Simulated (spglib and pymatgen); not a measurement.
Input:

```xyz
24
Lattice="5.0191 0.0000 0.0000 -2.5096 4.3467 0.0000 0.0000 0.0000 16.0343" Properties=species:S:1:pos:R:3 pbc="T T T"
Pr     0.0000     2.8978    12.0258
Pr     2.5096     1.4489     4.0086
Mg     0.0000     2.8978    15.5378
Mg     2.5096     1.4489     0.4966
Mg     2.5096     1.4489     7.5206
Mg     0.0000     2.8978     8.5138
Cu     2.5096     1.4489    12.0258
Cu     0.0000     2.8978     4.0086
Cu     2.5096     2.8870    14.0735
Cu     0.0000     1.4597     1.9608
Cu    -1.2454     3.6168     6.0563
Cu     3.7550     0.7299     9.9780
Cu     1.2641     0.7299    14.0735
Cu     1.2454     3.6168     1.9608
Cu     0.0000     1.4597     6.0563
Cu     2.5096     2.8870     9.9780
Cu     3.7550     0.7299    14.0735
Cu    -1.2454     3.6168     1.9608
Cu     1.2454     3.6168     6.0563
Cu     1.2641     0.7299     9.9780
Cu     0.0000     0.0000     4.0086
Cu     0.0000     0.0000    12.0258
Cu     0.0000     0.0000     8.0172
Cu     0.0000     0.0000     0.0000
```

### Question
Determine the space group and list the independent atoms.

### Answer
Hexagonal, point group 6/mmm, Pearson symbol hP24; the primitive cell holds 24 atoms. Sites, in one of the equivalent choices of origin:

Space group P6₃/mmc (No. 194); a = b = 5.019 Å, c = 16.034 Å, α = β = 90.00°, γ = 120.00°

```
atom  site  symmetry       x       y       z
----  ----  --------  ------  ------  ------
Pr      2d      -6m2  0.6667  0.3333  0.2500
Mg      4f       3m.  0.6667  0.3333  0.0310
Cu      2c      -6m2  0.3333  0.6667  0.2500
Cu     12k       .m.  0.1679  0.3358  0.1223
Cu      2b      -6m2  0.0000  0.0000  0.2500
Cu      2a      -3m.  0.0000  0.0000  0.0000
```

The structure is the DFT-relaxed one (GGA, GGA+U or r2SCAN) of Materials Project entry mp-13220. Worked out with spglib and pymatgen to 0.01 Å.
